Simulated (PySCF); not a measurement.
Species: C$_{2}$H$_{5}$NO, SMILES `[H]/N=C/CO` (charge 0, multiplicity 1).

Q: What is the computed HOMO–LUMO gap, HOMO and dipole moment (B3LYP-D3(BJ)/def2-TZVP (PySCF))?

A: 
The HOMO–LUMO gap is 6.87 eV, the HOMO is -7.58 eV and the dipole moment is 3.17 D.
